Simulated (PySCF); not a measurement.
All values below come from B3LYP-D3(BJ)/def2-TZVP // PBE0-D4/def2-TZVP run with PySCF. Isolated molecules, 0 K electronic values unless said otherwise. One relaxed conformer stands for a flexible species; it need not be the lowest. B3LYP has the VWN-RPA correlation part, as in Gaussian. Delta-SCF ions had no search for a lower state. Excitations are Tamm–Dancoff values on a coarser integration grid. The basis has no diffuse functions, so Rydberg states are missing or too high.

Reference species (SMILES): `C=C(N)C(=C)B` (neutral, multiplicity 1).

| Quantity | Value |
|---|---|
| LUMO | -2.18 eV |
| S1 excitation (TDA) | 3.24 eV |
| S1–T1 gap (TDA) | 0.80 eV |
| vertical ionisation energy (Delta-SCF) | 8.11 eV |

After one change: the LUMO increases by 0.33 eV; the S1 excitation (TDA) drops by 0.03 eV; the S1–T1 gap (TDA) rises by 0.22 eV; the vertical ionisation energy (Delta-SCF) falls by 0.57 eV.

Task: Name the change that produced these shifts. The new species is one of these.
A) `B/C=C(\N)C=C`
B) `BC(=C)/C=C/N`
C) `B/C=C/C=C\N`
D) `B/C=C(/N)C=C`

Result: B, `BC(=C)/C=C/N`
